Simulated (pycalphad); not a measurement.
Source of the numbers: pycalphad with the COST 507 light-alloy database (1999); pressure 1 atm. The data set is of 1999 and partly superseded. Phase fractions are per mole of atoms.

**Question.** Give the equilibrium state of Al-3.25Cu-3.68Mg (at.%) at 520 K.

**Answer.** fcc, fraction 0.872, with 0.07 Cu, 0.56 Mg at.%; SPHASE, fraction 0.128, with 25.0 Cu, 25.0 Mg at.%.

**Question.** Give the equilibrium state of Al-3.25Cu-3.68Mg (at.%) at 720 K.

**Answer.** fcc, fraction 0.921, with 1.3 Cu, 2.1 Mg at.%; SPHASE, fraction 0.069, with 25.0 Cu, 25.0 Mg at.%; ALCU_THETA, fraction 0.010, with 32.6 Cu, no Mg at.%.

Database names, with the compositions (at.%) that they take in these runs: SPHASE: Al 50 Cu 25 Mg 25; ALCU_THETA: Al 67 Cu 32. An entry "none" or "no" means that the model of the phase leaves that element out.
